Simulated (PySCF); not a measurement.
Gas-phase reaction: 2 H2SiO = Si2O2 + 2 H2

Energies from PySCF, thermal terms from the rigid-rotor harmonic-oscillator model, ideal gas at 1 bar. † marks an energy on the PBE0/def2-TZVP geometry and frequencies. MP2 freezes the core. All species are closed-shell singlets. H2SiO, Si2O2: computed as isolated molecules; such fragments, hydroxides, amides, oligomers or adducts are transient or little studied in the gas. MP2 isn't extrapolated to the basis-set limit.

PBE/def2-TZVP† gives ΔH°(298 K) = -192 kJ.

Q: What do ωB97X-V/def2-TZVP†, MP2/def2-SVP†, HF/def2-TZVP† give?

A: ωB97X-V/def2-TZVP†: -207 kJ; MP2/def2-SVP†: -176 kJ; HF/def2-TZVP†: -218 kJ. For scale, ΔH°(298 K) is -192 kJ at this level, -238 kJ at ωB97M-V/def2-TZVP†, and runs from -254 to 295 kJ over the 20 levels computed.
